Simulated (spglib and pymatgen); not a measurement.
Space group R-3m, hexagonal axes (No. 166); a = b = 5.161 Å, c = 18.992 Å, α = β = 90.00°, γ = 120.00°

```json
[
 {"atom": "Zr", "site": "3a", "symmetry": "-3m", "x": "0.0000", "y": "0.0000", "z": "0.0000"},
 {"atom": "Ti", "site": "6c", "symmetry": "3m", "x": "0.0000", "y": "0.0000", "z": "0.2191"},
 {"atom": "Ni", "site": "9e", "symmetry": ".2/m", "x": "0.0000", "y": "0.5000", "z": "0.0000"},
 {"atom": "Ni", "site": "18h", "symmetry": ".m", "x": "0.1741", "y": "0.3483", "z": "0.1124"}
]
```

Question: Which reflections appear in the electron diffraction pattern down [100]?

Answer: one of each Friedel pair, out to 0.82 1/Å (kinematic intensities, thin crystal, no double diffraction; above 0.5 % of the strongest):

```tsv
hkl	g (1/Å)	d (Å)	I (%)
0 1 -4	0.307	3.254	0.9
006	0.316	3.165	1.1
015	0.346	2.894	0.8
021	0.451	2.219	25
0 2 -2	0.460	2.175	6.0
009	0.474	2.110	100
024	0.495	2.022	64
0 2 -5	0.519	1.926	64
027	0.580	1.725	4.6
0 2 -8	0.615	1.627	11
0 3 -3	0.690	1.450	0.6
0 2 10	0.691	1.447	14
0 2 -11	0.732	1.366	2.0
036	0.742	1.348	0.7
0 0 15	0.790	1.266	0.6
0 2 13	0.818	1.223	21
```

The structure is the DFT-relaxed one (GGA, GGA+U or r2SCAN) of Materials Project entry mp-1095547. Analysis: spglib and pymatgen, 0.01 Å.
